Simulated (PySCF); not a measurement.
Gas-phase reaction: 4 BCl₃ + 2 BH₂ + H₂O → BCl₂OH + 5 BHCl₂

Method: PySCF energies plus ideal-gas RRHO corrections (1 bar). S°(298 K) at PBE0/def2-TZVP differs from the NASA 1993 table for BH₂ (+14 J/mol/K); whether the harmonic model or the table's entry is off was not settled. † marks an energy on the PBE0/def2-TZVP geometry and frequencies; other levels use their own. MP2 and CCSD(T) freeze the core. 6-31G* has spherical d functions here. Open shells (unrestricted): BH₂ (multiplicity 2); the rest are closed-shell singlets. BCl₂OH: computed as isolated molecules; such fragments, hydroxides, amides, oligomers or adducts are transient or little studied in the gas. MP2 isn't extrapolated to the basis-set limit; its ΔH°(298 K) is -650.5 kJ in def2-SVP and -637.0 kJ in def2-TZVPP. CCSD(T) isn't extrapolated to the basis-set limit; its ΔH°(298 K) is -659.1 kJ in def2-SVP and -645.6 kJ in def2-TZVPP. The harmonic model lacks anharmonicity and excited electronic states, which grow with temperature; levels with a mode under 35 cm⁻¹ are left out. Internal rotation in BCl₂OH is treated as a harmonic vibration of one conformer, which makes the entropy rough.

ΔH° and ΔS° at 298 K: BLYP/def2-TZVP† -653 kJ, -99 J/K; CCSD(T)/def2-SVP† -659 kJ, -99 J/K; CCSD(T)/def2-TZVPP† -646 kJ, -99 J/K; HF/6-31G* -602 kJ, -98 J/K; MP2/def2-SVP† -651 kJ, -99 J/K; MP2/def2-TZVPP† -637 kJ, -99 J/K.

Q: With the heat capacities included, give log10 K (1 bar) at 500, 600, 1000, 1200, 2000 K from BLYP/def2-TZVP†, CCSD(T)/def2-SVP†, CCSD(T)/def2-TZVPP†, HF/6-31G*, MP2/def2-SVP†, MP2/def2-TZVPP†.

A: 
| T (K) | BLYP/def2-TZVP† | CCSD(T)/def2-SVP† | CCSD(T)/def2-TZVPP† | HF/6-31G* | MP2/def2-SVP† | MP2/def2-TZVPP† |
|---|---|---|---|---|---|---|
| 500 | 62.8 | 63.5 | 62.1 | 57.6 | 62.6 | 61.2 |
| 600 | 51.4 | 51.9 | 50.7 | 47.0 | 51.2 | 50.0 |
| 1000 | 28.4 | 28.7 | 28.0 | 25.7 | 28.3 | 27.6 |
| 1200 | 22.7 | 23.0 | 22.4 | 20.5 | 22.6 | 22.0 |
| 2000 | 11.3 | 11.5 | 11.1 | 10.0 | 11.3 | 10.9 |
